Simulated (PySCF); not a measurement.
Gas-phase reaction: TiCl₂(OH)₂ + Cl₂ = TiCl₄.H₂O + O

Energies from PySCF (xtb for GFN2), thermal terms from the rigid-rotor harmonic-oscillator model, ideal gas at 1 bar. † marks an energy on the PBE0/def2-TZVP geometry and frequencies; other levels use their own. 6-31G* has spherical d functions here. Open shells (unrestricted): O (multiplicity 3, electronic degeneracy 9); the rest are closed-shell singlets. GFN2 has no spin-polarisation term. Spin-orbit splitting is ignored; it lowers the true energy and changes the entropy of O. B3LYP is the form with VWN-RPA correlation. Adducts (TiCl₄.H₂O) have no counterpoise correction, and HF, PBE, BLYP, B3LYP and PBE0 lack dispersion. TiCl₂(OH)₂, TiCl₄.H₂O: computed as isolated molecules; such fragments, hydroxides, amides, oligomers or adducts are transient or little studied in the gas. The harmonic model lacks anharmonicity and excited electronic states, which grow with temperature; levels with a mode under 35 cm⁻¹ are left out. Soft modes under 120 cm⁻¹ make the harmonic entropy rough for TiCl₂(OH)₂, TiCl₄.H₂O. Warning, point group unlike the PBE0 one: TiCl₂(OH)₂ (GFN2-xTB).

```
level               ΔE electronic, kJ  ΔH°(298 K), kJ  ΔS°(298 K), J/K  ΔG°(1200 K), kJ
------------------  -----------------  --------------  ---------------  ---------------
B3LYP/6-31G*                      241             247              -12              257
B3LYP/def2-TZVP†                  260             265              -16              280
GFN2-xTB                          584             586                6              572
HF/6-31G*                          33              39              -11               46
PBE/def2-SVP                      264             269              -20              288
PBE0/def2-SVP†                    216             221              -16              235
PBE0/def2-TZVP                    246             251              -16              265
LDA/def2-TZVP†                    351             355              -16              370
ωB97M-V/def2-TZVP†                250             255              -16              270
ωB97X-V/def2-TZVP†                255             260              -16              275
```
ΔH° is lowest at HF/6-31G* and highest at GFN2-xTB. No reference value is set beside these.
